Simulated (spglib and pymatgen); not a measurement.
Film: Sr2MnClO3, P4/nmm, origin choice 1 (No. 129), a = b = 3.9212 Å, c = 14.8781 Å, α = β = γ = 90.00°.

Substrate: TiO2, P4₂/mnm (No. 136), a = b = 4.5998 Å, c = 2.9592 Å, α = β = γ = 90.00°; face (110).

Find a small coincidence cell for low-index faces of Sr2MnClO3 on TiO2 (110), and its misfit.

Several could match; the one computed here: lattice matching after Zur and McGill, cells up to 250 Å², about 3 % in length and 1 % in angle, strain as put on the film; geometry alone, chemistry at the interface ignored.

| film face | film meshes | substrate meshes | area (Å²) | side 1 (Å) | side 2 (Å) | angle (°) | strain 1 (%) | strain 2 (%) |
|---|---|---|---|---|---|---|---|---|
| (001) | 10 | 8 | 154.0 | 11.01 | 14.29 | 78.2 | -0.8 | +1.1 |
| (100) | none | – | – | – | – | – | – | – |
| (110) | none | – | – | – | – | – | – | – |
| (101) | none | – | – | – | – | – | – | – |

TiO2: The structure is the DFT-relaxed one (GGA, GGA+U or r2SCAN) of Materials Project entry mp-2657.

Coordinates from mp-542187 of the Materials Project (computed, not measured). (spglib and pymatgen; tolerance 0.01 Å.)
